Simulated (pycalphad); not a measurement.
Computed with pycalphad from the COST 507 light-alloy database (1999), at 1 atm. These are 1990s assessments: newer ones move some temperatures and phases. Amounts are mole fractions of atoms.

### Question
Give the equilibrium state of Al-9.6Zn-8.6Sn (at.%) at 440 K.

### Answer
FCC_A1, fraction 0.852, with 4.1 Zn, <0.01 Sn at.%; BCT_A5, fraction 0.087, with 0.51 Zn, 99.06 Sn at.%; HCP_ZN, fraction 0.061, with 99.58 Zn, 0.03 Sn at.%.

### Question
Give the equilibrium state of Al-9.6Zn-8.6Sn (at.%) at 720 K.

### Answer
FCC_A1, fraction 0.832, with 6.2 Zn, 0.06 Sn at.%; LIQUID, fraction 0.168, with 26.3 Zn, 51.0 Sn at.%.

FCC_A1 is fcc; HCP_ZN is hcp (Zn); BCT_A5 is bct (Sn).
